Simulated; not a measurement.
CH6Si2, SMILES `C[Si][SiH3]` (excited triplet) (charge 0, multiplicity 3). This triplet is an excited state, 0.63 eV above the relaxed singlet at the level frozen-core CCSD(T)/cc-pVTZ // B3LYP-D3(BJ)/def2-TZVP.

Z-matrix (Å, degrees):
```
Si
C 1 1.8984
H 2 1.0912 1 110.41
H 2 1.0925 3 108.16 1 121.14
H 2 1.0925 3 108.14 4 117.84
Si 1 2.3261 2 121.53 3 -179.45
H 6 1.4812 1 107.41 2 179.97
H 6 1.4870 7 108.88 1 -121.36
H 6 1.4870 7 108.89 8 -117.11
```
Charge 0, spin multiplicity 3.

Frozen-core energies in 6-31g from the program at a geometry from B3LYP-D3(BJ)/def2-TZVP; the HF reference has <S^2> = 2.01 and the T1 diagnostic is 0.010.

```tsv
level	energy (Ha)
HF	-619.04577
MP2	-619.22258
CCSD	-619.26465
CCSD(T)	-619.26887
```

Q: Estimate the energies of CCSDT and CCSDT(Q), and give each level's difference from CCSDT(Q).

A: 
```json
[
 {"level": "MP2", "energy (Ha)": "-619.22258", "difference from CCSDT(Q) (mHa)": "47.32"},
 {"level": "CCSD", "energy (Ha)": "-619.26465", "difference from CCSDT(Q) (mHa)": "5.25"},
 {"level": "CCSD(T)", "energy (Ha)": "-619.26887", "difference from CCSDT(Q) (mHa)": "1.03"},
 {"level": "CCSDT", "energy (Ha)": "-619.26967", "difference from CCSDT(Q) (mHa)": "0.23"},
 {"level": "CCSDT(Q)", "energy (Ha)": "-619.26990", "difference from CCSDT(Q) (mHa)": "0.00"}
]
```
